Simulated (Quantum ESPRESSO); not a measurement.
## A short convergence ladder for MgSe (I4mm, 2 atoms in the cell)

```
MgSe
1.0
    0.00000     2.74365     2.74365
    2.74365     0.00000     2.74365
    2.74365     2.74365     0.00000
Mg Se
1 1
Direct
  0.00911   0.00911   0.99089
  0.50000   0.50000   0.50000
```

Base method: PBE, SSSP 1.1.2 efficiency (PBE) pseudopotentials (plane waves; Quantum ESPRESSO).

Base settings: ecutwfc = 40 Ry; ecutrho = 320 Ry; occupations = smearing; smearing = fd; degauss = 0.00147 Ry; potentials = {Mg: Mg.pbe-n-kjpaw_psl.0.3.0.UPF, Se: Se_pbe_v1.uspp.F.UPF}; K_POINTS = automatic 8 8 8 0 0 0; conv_thr = 1e-08 Ry; mixing_beta = 0.3.

**The width of Fermi-Dirac smearing**

The mesh stays at the base's, so the ladder's end is converged at best in this setting alone.

Only quantities that move along the ladder and can be compared are tabulated.

| degauss | free energy less the last step's (meV/atom) | pressure (GPa) | largest difference of a force vector from the last step's (eV/Å) |
|---|---|---|---|
| 0.073499 Ry | -246.47 | 3.94 | 0.010 |
| 0.036749 Ry | -17.11 | 0.99 | 0.002 |
| 0.0147 Ry | -0.13 | 0.58 | 0.000 |
| 0.0073499 Ry | 0.00 | 0.58 | 0.000 |

Widest degauss that holds the forces within 0.005 eV/Å of the last step, with all finer ones: 0.036749 Ry; the step before is off by 0.010 eV/Å.

Widest degauss that holds the pressure within 0.1 GPa of the last step, with all finer ones: 0.0147 Ry; the step before is off by 0.41 GPa.

Widest degauss that holds the free energy within 5 meV/atom of the last step, with all finer ones: 0.0147 Ry; the step before is off by 17 meV/atom.

On the base run: the starting cell has typed, rounded lattice constants, without a prior relaxation at this level. Its lattice was rescaled by up to half a per cent. One atom was moved a little off its site on purpose.
